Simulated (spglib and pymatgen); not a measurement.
Film: Hf5Te4, I4/m (No. 87), a = b = 10.7042 Å, c = 3.7885 Å, α = β = γ = 90.00°.

Substrate: Ge, Fd-3m, origin choice 1 (No. 227), a = b = c = 5.6749 Å, α = β = γ = 90.00°; face (111).

### Question
How well do low-index faces of Hf5Te4 match Ge (111)? Give a small common cell within about 3 % in length and 1 % in angle.

### Answer
One answer among several that fit: lattice matching after Zur and McGill, cells up to 250 Å², about 3 % in length and 1 % in angle, strain as put on the film; geometry alone, chemistry at the interface ignored.

| film face | film meshes | substrate meshes | area (Å²) | side 1 (Å) | side 2 (Å) | angle (°) | strain 1 (%) | strain 2 (%) |
|---|---|---|---|---|---|---|---|---|
| (001) | none | – | – | – | – | – | – | – |
| (100) | 5 | 14 | 195.2 | 10.62 | 18.39 | 90.0 | -0.8 | -2.9 |
| (110) | none | – | – | – | – | – | – | – |
| (101) | none | – | – | – | – | – | – | – |

Ge: The structure is the DFT-relaxed one (GGA, GGA+U or r2SCAN) of Materials Project entry mp-32.

Structure: Materials Project mp-12884, relaxed with DFT. Analysis: spglib and pymatgen, 0.01 Å.
